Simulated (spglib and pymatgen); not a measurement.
An unreduced description of a crystal follows.

```cif
data_Ba2BiIrO6
_chemical_formula_sum 'Ba2 Bi1 Ir1 O6'
_space_group_name_H-M_alt 'P 1'
_space_group_IT_number 1
_cell_length_a 10.44255
_cell_length_b 6.04368
_cell_length_c 14.77168
_cell_angle_alpha 35.573
_cell_angle_beta 19.642
_cell_angle_gamma 30.403
loop_
_space_group_symop_operation_xyz
  'x, y, z'
loop_
_atom_site_label
_atom_site_type_symbol
_atom_site_fract_x
_atom_site_fract_y
_atom_site_fract_z
_atom_site_occupancy
Ba1 Ba 0.75555 0.37408 0.07630 1
Ba2 Ba 0.75397 0.38760 0.56936 1
Bi1 Bi 0.75476 0.38084 0.82283 1
Ir1 Ir 0.75476 0.38084 0.32283 1
O1 O 0.25500 0.48428 0.54000 1
O2 O 0.33657 0.85674 0.52572 1
O3 O 0.67154 0.93825 0.59543 1
O4 O 0.83798 0.82343 0.05023 1
O5 O 0.17295 0.90494 0.11994 1
O6 O 0.25452 0.27740 0.10566 1
```

Problem. Determine the space group and list the independent atoms.

Solution. Triclinic, point group -1, Pearson symbol aP10; the primitive cell holds 10 atoms. Sites, in one of the equivalent choices of origin:

Space group P-1 (No. 2); a = 6.0437 Å, b = 6.0575 Å, c = 6.0587 Å, α = 60.54°, β = 60.72°, γ = 60.22°

```tsv
atom	site	symmetry	x	y	z
Ba	2i	1	0.2475	0.7535	0.2543
Bi	1c	-1	0.0000	0.5000	0.0000
Ir	1f	-1	0.5000	0.0000	0.5000
O	2i	1	0.7606	0.2029	0.2847
O	2i	1	0.2468	0.2726	0.6894
O	2i	1	0.3208	0.2172	0.2174
```

The structure is the DFT-relaxed one (GGA, GGA+U or r2SCAN) of Materials Project entry mp-1078727. Analysis: spglib and pymatgen, 0.01 Å.
